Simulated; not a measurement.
One base run on Na2ScAgF6 (P1, 10 atoms in the cell) and variants with one or two settings moved

```xyz
10
Lattice="0.0000 4.3996 4.3996 4.3996 0.0000 4.3996 4.3996 4.3996 0.0000" Properties=species:S:1:pos:R:3 pbc="T T T"
Na     6.5909     6.4044     6.5771
Na     2.2471     2.2213     2.3581
Sc     0.0175    -0.0646     0.0790
Ag     4.3862     4.5290     4.4253
F      2.0353     4.4353     4.3228
F      6.8158     4.3537     4.4415
F      4.2987     2.0430     4.4708
F      4.4292     6.7686     4.3615
F      4.4127     4.4667     1.8836
F      4.3633     4.4395     6.6771
```

Base run A: the program with PBE0, default PAW files made with PBE, self-consistent single point.

Its settings: basis.ecutwfc = 30.9 Ry; kpoints.mp_grid.grid = 2 2 2; hamiltonian.xc = pbe0; hamiltonian.pseudopotentials = {kind: paw} (the program's default PAW files); scf.occupations.method = fixed.

The starting cell comes from a database of computed structures (which also holds hypothetical and non-ambient phases and stackings), without a prior relaxation at this level. Its atoms were displaced at random from the sites of space group no. 225. In the base run, forces exceed 1 eV/Å. The program's pressure includes its estimate of the finite-basis (Pulay) stress.

ΔF is the free energy per atom less that of run A. A dash stands where there is no value to compare (another energy zero or no entropy term, no result, no spin, no clean gap, or a mesh too coarse for one). Absolute energies have different zeros for different potentials, functionals, Hubbard and dispersion terms and are not compared across them.

Runs D sample the zone with one or two k-points, far too few for so small a cell.

Run A gave: pressure (GPa) 0.02; largest force (eV/Å) 3.826; gap on the mesh (eV) 4.567; k-points 8; rough core time (s) 100.

Runs:
- B: hamiltonian.xc: pbe0 → pbesol [PBEsol]
- C: hamiltonian.xc: pbe0 → hse06 [HSE06]
- D: kpoints.mp_grid.grid: 2 2 2 → 1 1 1
- E: kpoints.mp_grid.shift: default → 0.5 0.5 0.5
- F: scf.convergence.dr2_threshold: default (1e-07 eV) → 1e-06 eV
- G: scf.mixing.algorithm: default (the program chose MSR1) → broyden; scf.mixing.beta: default → 0.9
- H: scf.mixing.preconditioner: default (the program chose none) → kerker
- I: scf.mixing.algorithm: default (the program chose MSR1) → broyden; scf.mixing.ndim: default → 2

Task: What does run C change against A?

Result: The pressure hardly changes (0.02 to 0.08 GPa), the largest force goes from 3.826 to 3.814 eV/Å and the gap on the mesh goes from 4.567 to 3.798 eV.

Task: What does run D change against A?

Result: The free energy rises by 49.3 meV/atom, the pressure goes from 0.02 to 0.56 GPa, the largest force goes from 3.826 to 3.901 eV/Å and the gap on the mesh goes from 4.567 to 4.943 eV.

```json
[
 {"run": "A", "ΔF (meV/atom)": "0.00", "pressure (GPa)": "0.02", "largest force (eV/Å)": "3.826", "gap on the mesh (eV)": "4.567", "k-points": "8", "rough core time (s)": "100"},
 {"run": "B", "ΔF (meV/atom)": "–", "pressure (GPa)": "-1.02", "largest force (eV/Å)": "3.616", "gap on the mesh (eV)": "1.963", "k-points": "8", "rough core time (s)": "6"},
 {"run": "C", "ΔF (meV/atom)": "–", "pressure (GPa)": "0.08", "largest force (eV/Å)": "3.814", "gap on the mesh (eV)": "3.798", "k-points": "8", "rough core time (s)": "100"},
 {"run": "D", "ΔF (meV/atom)": "49.3", "pressure (GPa)": "0.56", "largest force (eV/Å)": "3.901", "gap on the mesh (eV)": "4.943", "k-points": "1", "rough core time (s)": "10"},
 {"run": "E", "ΔF (meV/atom)": "-0.61", "pressure (GPa)": "0.00", "largest force (eV/Å)": "3.828", "gap on the mesh (eV)": "5.229", "k-points": "4", "rough core time (s)": "100"},
 {"run": "F", "ΔF (meV/atom)": "0.00", "pressure (GPa)": "0.02", "largest force (eV/Å)": "3.826", "gap on the mesh (eV)": "4.567", "k-points": "8", "rough core time (s)": "100"},
 {"run": "G", "ΔF (meV/atom)": "0.00", "pressure (GPa)": "0.02", "largest force (eV/Å)": "3.826", "gap on the mesh (eV)": "4.567", "k-points": "8", "rough core time (s)": "100"},
 {"run": "H", "ΔF (meV/atom)": "0.00", "pressure (GPa)": "0.01", "largest force (eV/Å)": "3.826", "gap on the mesh (eV)": "4.567", "k-points": "8", "rough core time (s)": "100"},
 {"run": "I", "ΔF (meV/atom)": "0.00", "pressure (GPa)": "0.02", "largest force (eV/Å)": "3.826", "gap on the mesh (eV)": "4.567", "k-points": "8", "rough core time (s)": "90"}
]
```

Keys are those of the program.
